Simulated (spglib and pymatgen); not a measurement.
Given:

```yaml
crystal:
  lattice:
    - [-1.80673, 1.80673, 4.98085]
    - [1.80673, -1.80673, 4.98085]
    - [1.80673, 1.80673, -4.98085]
  atoms:
    - { symbol: Ce, position: [0.50000, 0.50000, 0.00000] }
    - { symbol: Co, position: [0.75000, 0.25000, 0.50000] }
    - { symbol: Co, position: [0.25000, 0.75000, 0.50000] }
    - { symbol: B, position: [0.15297, 0.15297, 0.00000] }
    - { symbol: B, position: [0.84703, 0.84703, 0.00000] }
    - { symbol: C, position: [0.00000, 0.00000, 0.00000] }
```

Task: Reduce this cell to its standard setting and name the space group.

Result: Tetragonal, point group 4/mmm, Pearson symbol tI12; the primitive cell holds 6 atoms. Sites, in one of the equivalent choices of origin:

Space group I4/mmm (No. 139); a = 3.6135 Å, b = 3.6135 Å, c = 9.9617 Å, α = 90.00°, β = 90.00°, γ = 90.00°

| atom | site | symmetry | x | y | z |
|---|---|---|---|---|---|
| Ce | 2b | 4/mmm | 0.0000 | 0.0000 | 0.5000 |
| Co | 4d | -4m2 | 0.0000 | 0.5000 | 0.2500 |
| B | 4e | 4mm | 0.0000 | 0.0000 | 0.1530 |
| C | 2a | 4/mmm | 0.0000 | 0.0000 | 0.0000 |

Structure: Materials Project mp-1025095, relaxed with DFT. By spglib and pymatgen, symprec 0.01 Å.
